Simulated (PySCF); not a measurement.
Ga(H)2(F)(HOMe) (CH₆FGaO), SMILES CO.[F][GaH2] (of its parts, which are bonded in the computed structure), neutral, multiplicity 1.

The structure is a stationary point at PBE-D3(BJ)/def2-SVP. The structure was generated by enumeration; whether it is a known compound was not checked.

Level of theory: PBE-D3(BJ)/def2-SVP (PySCF 2.14.0).

Frequencies are harmonic and unscaled.

Computed normal modes with their intensities:
```json
[
 {"mode": "1", "ν (cm⁻¹)": "79", "IR (km/mol)": "3.8", "moving atoms (share of kinetic energy)": "H 32 %, O 25 %, C 20 %, F 17 %"},
 {"mode": "2", "ν (cm⁻¹)": "151", "IR (km/mol)": "15.6", "moving atoms (share of kinetic energy)": "F 41 %, H 40 %, C 16 %"},
 {"mode": "3", "ν (cm⁻¹)": "163", "IR (km/mol)": "0.8", "moving atoms (share of kinetic energy)": "H 69 %, C 13 %, F 10 %"},
 {"mode": "4", "ν (cm⁻¹)": "201", "IR (km/mol)": "6.4", "moving atoms (share of kinetic energy)": "Ga 23 %, C 22 %, O 22 %, H 19 %, F 14 %"},
 {"mode": "5", "ν (cm⁻¹)": "298", "IR (km/mol)": "31.0", "moving atoms (share of kinetic energy)": "O 69 %, H 15 %, Ga 15 %"},
 {"mode": "6", "ν (cm⁻¹)": "419", "IR (km/mol)": "52.1", "moving atoms (share of kinetic energy)": "H 88 %, O 8 %"},
 {"mode": "7", "ν (cm⁻¹)": "512", "IR (km/mol)": "48.4", "moving atoms (share of kinetic energy)": "H 91 %"},
 {"mode": "8", "ν (cm⁻¹)": "581", "IR (km/mol)": "66.5", "moving atoms (share of kinetic energy)": "H 83 %, O 9 %"},
 {"mode": "9", "ν (cm⁻¹)": "618", "IR (km/mol)": "98.7", "moving atoms (share of kinetic energy)": "F 72 %, Ga 22 %"},
 {"mode": "10", "ν (cm⁻¹)": "669", "IR (km/mol)": "162.0", "moving atoms (share of kinetic energy)": "H 95 %"},
 {"mode": "11", "ν (cm⁻¹)": "721", "IR (km/mol)": "109.5", "moving atoms (share of kinetic energy)": "H 96 %"},
 {"mode": "12", "ν (cm⁻¹)": "1005", "IR (km/mol)": "92.9", "moving atoms (share of kinetic energy)": "C 48 %, O 46 %"},
 {"mode": "13", "ν (cm⁻¹)": "1050", "IR (km/mol)": "24.7", "moving atoms (share of kinetic energy)": "H 92 %"},
 {"mode": "14", "ν (cm⁻¹)": "1134", "IR (km/mol)": "1.7", "moving atoms (share of kinetic energy)": "H 77 %, C 18 %"},
 {"mode": "15", "ν (cm⁻¹)": "1305", "IR (km/mol)": "17.4", "moving atoms (share of kinetic energy)": "H 77 %, C 15 %, O 9 %"},
 {"mode": "16", "ν (cm⁻¹)": "1401", "IR (km/mol)": "1.9", "moving atoms (share of kinetic energy)": "H 89 %, C 9 %"},
 {"mode": "17", "ν (cm⁻¹)": "1409", "IR (km/mol)": "8.9", "moving atoms (share of kinetic energy)": "H 96 %"},
 {"mode": "18", "ν (cm⁻¹)": "1440", "IR (km/mol)": "10.7", "moving atoms (share of kinetic energy)": "H 97 %"},
 {"mode": "19", "ν (cm⁻¹)": "1910", "IR (km/mol)": "135.8", "moving atoms (share of kinetic energy)": "H 99 %"},
 {"mode": "20", "ν (cm⁻¹)": "1929", "IR (km/mol)": "182.0", "moving atoms (share of kinetic energy)": "H 98 %"},
 {"mode": "21", "ν (cm⁻¹)": "2978", "IR (km/mol)": "32.3", "moving atoms (share of kinetic energy)": "H 98 %"},
 {"mode": "22", "ν (cm⁻¹)": "3085", "IR (km/mol)": "5.2", "moving atoms (share of kinetic energy)": "H 90 %, C 10 %"},
 {"mode": "23", "ν (cm⁻¹)": "3104", "IR (km/mol)": "4.3", "moving atoms (share of kinetic energy)": "H 90 %, C 10 %"},
 {"mode": "24", "ν (cm⁻¹)": "3684", "IR (km/mol)": "76.9", "moving atoms (share of kinetic energy)": "H 94 %"}
]
```
